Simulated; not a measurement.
DFT, PBE, plane waves, the program's default PAW files: ZnHIO4 (from the phase in space group 9, mp-1104064) (H2O8Zn2I2), 14 atoms. Basis and mesh were picked for this test and aren't claimed converged.

```json
{
 "cell": "6.49, 6.49, 6.42 Å; 92.6, 92.6, 130°",
 "task": "single point",
 "k mesh": "6×6×4",
 "hamiltonian.xc": "pbe",
 "kind_of_files": "paw",
 "scf.occupations.method": "fermi_dirac",
 "scf.occupations.width": "0.05 eV",
 "output.forces": "true",
 "binding of workers (--pin)": "off",
 "k-point pools (--kpoint-pools)": "1",
 "memory maximum (--max-ram)": "8GiB",
 "accuracy": "medium (default)",
 "basis.precision": "auto (default)",
 "basis.xc_grid": "2 (default)",
 "scf.mixing.algorithm": "auto (default)",
 "scf.mixing.preconditioner": "auto (default)",
 "scf.convergence.dr2_threshold": "2.06327e-07 (default)",
 "scf.lower_state_search": "light (default)",
 "k-points after symmetry": "47",
 "bands_at_the_start": "68",
 "electrons": "108",
 "plane waves at Γ": "4047",
 "cutoff (eV)": "420",
 "FFT grid": "45×45×45",
 "symmetry_operations": "2"
}
```

One run each.

All on 4 threads. Base settings, kept where nothing else is said: scf.eigensolver.kind = auto (default), scf.eigensolver.mixed_precision = false (default), scf.eigensolver.cushion = auto (default), scf.eigensolver.full_accuracy = false (default), scf.algorithm = auto (default) (scf.eigensolver.max_subspace_factor, scf.eigensolver.real_solve not set). The settings tried:
- scf.eigensolver.real_solve = false
- scf.algorithm = density_mixing
- scf.eigensolver.kind = davidson, scf.eigensolver.max_subspace_factor = 6
- scf.eigensolver.kind = davidson, scf.eigensolver.max_subspace_factor = 2
- scf.eigensolver.kind = davidson, scf.eigensolver.cushion = true
- scf.eigensolver.kind = davidson, scf.eigensolver.mixed_precision = true
- scf.eigensolver.mixed_precision = true
- scf.algorithm = direct_min
- the base settings
- scf.eigensolver.kind = davidson
- scf.eigensolver.full_accuracy = true

### Question
Which settings need the fewest applications of H to a band, which the most, and do any fail to converge?

### Answer
Fewest applications of H to a band, with those close behind: the base settings (57914); scf.algorithm = density_mixing (57914); scf.eigensolver.real_solve = false (57919). Most among those that reach the base run's result: scf.algorithm = direct_min (156129); scf.eigensolver.full_accuracy = true (137635). All converged.

```csv
setting,applications of H to a band,"SCF iterations (all cycles of the run, searches included)",end
the base settings,57914,8,converged
scf.algorithm = density_mixing,57914,8,converged
scf.eigensolver.real_solve = false,57919,8,converged
"scf.eigensolver.kind = davidson, scf.eigensolver.max_subspace_factor = 6",85575,9,converged
scf.eigensolver.kind = davidson,86036,9,converged
"scf.eigensolver.kind = davidson, scf.eigensolver.mixed_precision = true",87089,9,converged
scf.eigensolver.mixed_precision = true,87089,9,converged
"scf.eigensolver.kind = davidson, scf.eigensolver.cushion = true",93436,9,converged
"scf.eigensolver.kind = davidson, scf.eigensolver.max_subspace_factor = 2",94757,9,converged
scf.eigensolver.full_accuracy = true,137635,8,converged
scf.algorithm = direct_min,156129,6,converged
```

An iteration's cost differs between solvers, so these counts don't give the time.

Keys are those of the program.
